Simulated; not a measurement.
CH4Ge, SMILES `[CH3][GeH]` (lower singlet) (charge 0, multiplicity 1). This singlet lies 1.08 eV below the relaxed triplet at the level frozen-core CCSD(T)/cc-pVTZ // B3LYP-D3(BJ)/def2-TZVP.

Cartesian coordinates (Å):
```xyz
6

C     -0.5662    -0.0163    -0.0225
Ge     1.2152    -0.8970    -0.3047
H     -0.6625     0.2830     1.0260
H     -1.3996    -0.6634    -0.2916
H     -0.6153     0.9039    -0.6132
H      2.0283     0.3898     0.2060
```
Charge 0, multiplicity 1.

Frozen-core energies in cc-pVDZ from the program at a geometry from B3LYP-D3(BJ)/def2-TZVP; the HF reference has <S^2> = 0.00 (restricted, and unstable towards unrestricted orbitals) and the T1 diagnostic is 0.009.

```
level  energy (Ha)
-----  -----------
HF     -2115.48804
MP2    -2115.73462
CCSD   -2115.77171
```

Task: Estimate the energies of CCSD(T), CCSDT and CCSDT(Q), and give each level's difference from CCSDT(Q).

Result: 
| level | energy (Ha) | difference from CCSDT(Q) (mHa) |
|---|---|---|
| MP2 | -2115.73462 | 46.27 |
| CCSD | -2115.77171 | 9.18 |
| CCSD(T) | -2115.77977 | 1.12 |
| CCSDT | -2115.78049 | 0.39 |
| CCSDT(Q) | -2115.78089 | 0.00 |
